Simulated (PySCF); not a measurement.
Gas-phase reaction: 3 N2 + 4 SiH3 → 2 SiH2(NH2)2 + 2 SiN

Method: PySCF energies plus ideal-gas RRHO corrections (1 bar). † marks an energy on the PBE0/def2-TZVP geometry and frequencies. Open shells (unrestricted): SiH3 (multiplicity 2), SiN (multiplicity 2); the rest are closed-shell singlets. SiH2(NH2)2: computed as isolated molecules; such fragments, hydroxides, amides, oligomers or adducts are transient or little studied in the gas.

PBE0/def2-QZVP† gives ΔH°(298 K) = -128 kJ.

Q: What do PBE0/def2-SVP†, r2SCAN/def2-TZVP†, ωB97X-V/def2-TZVP† give?

A: PBE0/def2-SVP†: -32 kJ; r2SCAN/def2-TZVP†: -109 kJ; ωB97X-V/def2-TZVP†: -63 kJ. For scale, ΔH°(298 K) is -128 kJ at this level, -118 kJ at ωB97M-V/def2-TZVP†, and runs from -793 to 2 kJ over the 13 levels computed.
